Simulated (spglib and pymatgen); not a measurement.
# CeErS₃: a form to analyse

Space group P2₁/m (No. 11); a = 10.9705 Å, b = 3.9272 Å, c = 21.4925 Å, α = γ = 90.00°, β = 101.53°

```
atom  site  symmetry       x       y       z
----  ----  --------  ------  ------  ------
Ce      2e         m  0.3042  0.2500  0.2336
Ce      2e         m  0.9077  0.2500  0.1371
Ce      2e         m  0.6928  0.2500  0.2685
Ce      2e         m  0.1997  0.7500  0.5371
Er      2e         m  0.5534  0.2500  0.5823
Er      2e         m  0.0300  0.7500  0.3523
Er      2e         m  0.1772  0.7500  0.0465
Er      2e         m  0.5226  0.7500  0.0887
S       2e         m  0.0857  0.2500  0.9617
S       2e         m  0.2065  0.2500  0.6343
S       2e         m  0.2546  0.7500  0.3227
S       2e         m  0.6371  0.2500  0.0359
S       2e         m  0.4942  0.7500  0.2223
S       2e         m  0.2518  0.2500  0.8244
S       2e         m  0.1244  0.7500  0.1650
S       2e         m  0.3536  0.2500  0.4853
S       2e         m  0.0581  0.2500  0.4447
S       2e         m  0.9605  0.2500  0.2708
S       2e         m  0.5485  0.2500  0.3659
S       2e         m  0.3418  0.2500  0.0999
```

Primitive lattice vectors (Å):
```
10.9705   0.0000   0.0000
 0.0000   3.9272   0.0000
-4.2961   0.0000  21.0587
```

Q: Give the reciprocal lattice vectors (with 2π) and the volume of the Brillouin zone.

A: rows in 1/Å:
```
0.5727  0.0000  0.1168
0.0000  1.5999  0.0000
0.0000  0.0000  0.2984
```

Zone volume 0.2734 Å⁻³.

Q: How many irreducible k-points remain of a Γ-centred 4×12×2 mesh, with time reversal?

A: 42 of 96.

Coordinates from mp-1202288 of the Materials Project (computed, not measured). Analysis: spglib and pymatgen, 0.01 Å.
